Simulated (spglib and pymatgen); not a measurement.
SmZn₃ in Pnma

```cif
data_Sm4Zn12
_chemical_formula_sum 'Sm4 Zn12'
_space_group_name_H-M_alt 'Pnma'
_space_group_IT_number 62
_space_group_name_Hall '-P 2ac 2n'
_cell_length_a 6.70233
_cell_length_b 4.43691
_cell_length_c 10.08682
_cell_angle_alpha 90.000
_cell_angle_beta 90.000
_cell_angle_gamma 90.000
loop_
_atom_site_label
_atom_site_type_symbol
_atom_site_symmetry_multiplicity
_atom_site_Wyckoff_symbol
_atom_site_fract_x
_atom_site_fract_y
_atom_site_fract_z
_atom_site_occupancy
Sm1 Sm 4 c 0.28241 0.25000 0.34212 1
Zn1 Zn 4 c 0.03402 0.25000 0.60555 1
Zn2 Zn 4 c 0.08871 0.75000 0.14738 1
Zn3 Zn 4 c 0.22219 0.25000 0.04589 1
```

Question: Do the factor-group analysis of the Γ-point phonons.

Answer: Point group mmm, 16 atoms in the primitive cell, 48 modes. Γ = 8Ag + 4B1g + 8B2g + 4B3g + 4Au + 8B1u + 4B2u + 8B3u. Acoustic: B1u + B2u + B3u. IR active: 7B1u + 3B2u + 7B3u. Raman active: 8Ag + 4B1g + 8B2g + 4B3g. Silent: 4Au. (Labels as in phonopy's character tables, standard setting.)

Question: Can this crystal be polar, piezoelectric or chiral, and how many independent tensor components has it?

Answer: 
```
Item                                                                                   Result
------------------------  -------------------------------------------------------------------
Point group                                                                               mmm
Centre of inversion                                                                       yes
Chiral (Sohncke) group                                                                     no
Spontaneous polarisation                                                            forbidden
Dielectric tensor                                       3 independent; non-zero ε11, ε22, ε33
Piezoelectric tensor                                                                 all zero
Elastic tensor            9 independent; non-zero C11, C12, C13, C22, C23, C33, C44, C55, C66
```

(Cartesian frame: a along x, b in the xy plane; Voigt indices.)

Coordinates from mp-1106231 of the Materials Project (computed, not measured). Worked out with spglib and pymatgen to 0.01 Å.
